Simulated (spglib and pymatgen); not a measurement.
```cif
data_Ga4O12Pr4
_chemical_formula_sum 'Pr4 Ga4 O12'
_space_group_name_H-M_alt 'Pnma'
_space_group_IT_number 62
_space_group_name_Hall '-P 2ac 2n'
_cell_length_a 5.60954
_cell_length_b 7.83722
_cell_length_c 5.50864
_cell_angle_alpha 90.000
_cell_angle_beta 90.000
_cell_angle_gamma 90.000
loop_
_atom_site_label
_atom_site_type_symbol
_atom_site_symmetry_multiplicity
_atom_site_Wyckoff_symbol
_atom_site_fract_x
_atom_site_fract_y
_atom_site_fract_z
_atom_site_occupancy
Pr1 Pr 4 c 0.04635 0.25000 0.98841 1
Ga1 Ga 4 b 0.00000 0.00000 0.50000 1
O1 O 8 d 0.21055 0.54437 0.21196 1
O2 O 4 c 0.48048 0.25000 0.08243 1
```

Task: Which lines does a powder of this crystal give with Cu Kα radiation (λ = 1.54184 Å)?

Result: Simulated powder pattern, Cu Kα, λ = 1.54184 Å (kinematic, ideal powder, no thermal factors, no anomalous dispersion; the 30 strongest lines at most, above 1 %, up to 2θ = 90°):

```tsv
2θ (°)	d (Å)	I/Imax (%)	hkl
22.62	3.930	7.2	(101)
22.69	3.919	4.8	(020)
25.35	3.513	8.0	(111)
31.91	2.805	22	(200)
32.26	2.775	100	(121)
32.51	2.754	24	(002)
33.95	2.641	5.6	(210)
39.51	2.281	5.5	(220)
40.01	2.253	7.2	(022)
41.51	2.176	3.1	(131)
46.19	1.965	24	(202)
46.34	1.959	15	(040)
47.57	1.912	3.2	(230)
47.71	1.906	5.5	(212)
53.02	1.727	8.5	(311)
57.08	1.614	13	(321)
57.37	1.606	9.7	(240)
57.75	1.597	11	(042)
57.84	1.594	22	(123)
63.47	1.466	4.5	(331)
67.51	1.388	13	(242)
67.90	1.380	2.6	(410)
68.08	1.377	3.6	(004)
73.25	1.292	2.6	(313)
76.70	1.243	5.0	(323)
76.92	1.240	8.4	(161)
77.16	1.236	3.0	(204)
77.32	1.234	3.1	(412)
86.29	1.127	3.2	(432)
86.35	1.127	3.5	(044)
```

Coordinates from mp-4535 of the Materials Project (computed, not measured). Worked out with spglib and pymatgen to 0.01 Å.
